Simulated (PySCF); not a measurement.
Gas-phase reaction: 2 H₂SiO + 2 H ⇌ 2 SiH₃ + O₂

Energies from PySCF, thermal terms from the rigid-rotor harmonic-oscillator model, ideal gas at 1 bar. † marks an energy on the PBE0/def2-TZVP geometry and frequencies. MP2 freezes the core. Open shells (unrestricted): H (multiplicity 2), SiH₃ (multiplicity 2), O₂ (multiplicity 3); the rest are closed-shell singlets. H₂SiO: computed as isolated molecules; such fragments, hydroxides, amides, oligomers or adducts are transient or little studied in the gas. MP2 isn't extrapolated to the basis-set limit; its ΔH°(298 K) is 119.4 kJ in def2-SVP and 205.1 kJ in def2-TZVPP. The harmonic model lacks anharmonicity and excited electronic states, which grow with temperature; levels with a mode under 35 cm⁻¹ are left out.

ΔH° and ΔS° at 298 K: M06-2X/def2-TZVP† 125 kJ, -61 J/K; MP2/def2-TZVPP† 205 kJ, -61 J/K; PBE/def2-TZVP† 105 kJ, -61 J/K; PBE0/def2-QZVP† 92 kJ, -61 J/K.

### Question
With the heat capacities included, give log10 K (1 bar) at 500, 600, 800, 1800, 2000 K from M06-2X/def2-TZVP†, MP2/def2-TZVPP†, PBE/def2-TZVP†, PBE0/def2-QZVP†.

### Answer
```
T (K)  M06-2X/def2-TZVP†  MP2/def2-TZVPP†  PBE/def2-TZVP†  PBE0/def2-QZVP†
-----  -----------------  ---------------  --------------  ---------------
500                -16.3            -24.7           -14.3            -12.9
600                -14.2            -21.2           -12.5            -11.3
800                -11.6            -16.9           -10.4             -9.5
1800                -7.6             -9.9            -7.0             -6.7
2000                -7.3             -9.4            -6.8             -6.5
```
